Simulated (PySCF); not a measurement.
Gas-phase reaction: 2 WF₄NH + 4 HF = 2 WF₆ + 2 N + 3 H₂

Method: PySCF energies (xtb for GFN2) plus ideal-gas RRHO corrections (1 bar). † marks an energy on the PBE0/def2-TZVP geometry and frequencies; other levels use their own. MP2 and CCSD(T) freeze the core. Open shells (unrestricted): N (multiplicity 4); the rest are closed-shell singlets. GFN2 has no spin-polarisation term. W: scalar-relativistic def2 core potential, no spin-orbit coupling. WF₄NH: computed as isolated molecules; such fragments, hydroxides, amides, oligomers or adducts are transient or little studied in the gas. MP2 isn't extrapolated to the basis-set limit. CCSD(T) isn't extrapolated to the basis-set limit. Warning, large T1 diagnostic: WF₆ (CCSD(T)/def2-SVP†).

| level | ΔH°(298 K), kJ |
|---|---|
| BLYP/def2-TZVP† | 757 |
| CCSD(T)/def2-SVP† | 685 |
| GFN2-xTB | 724 |
| M06-2X/def2-TZVP† | 811 |
| MP2/def2-SVP† | … |
| PBE/def2-SVP | … |
| ωB97M-V/def2-TZVP† | … |

**Question.** Complete the blanks.

**Answer.** 
- MP2/def2-SVP†, ΔH°(298 K), kJ: 769
- PBE/def2-SVP, ΔH°(298 K), kJ: 721
- ωB97M-V/def2-TZVP†, ΔH°(298 K), kJ: 764
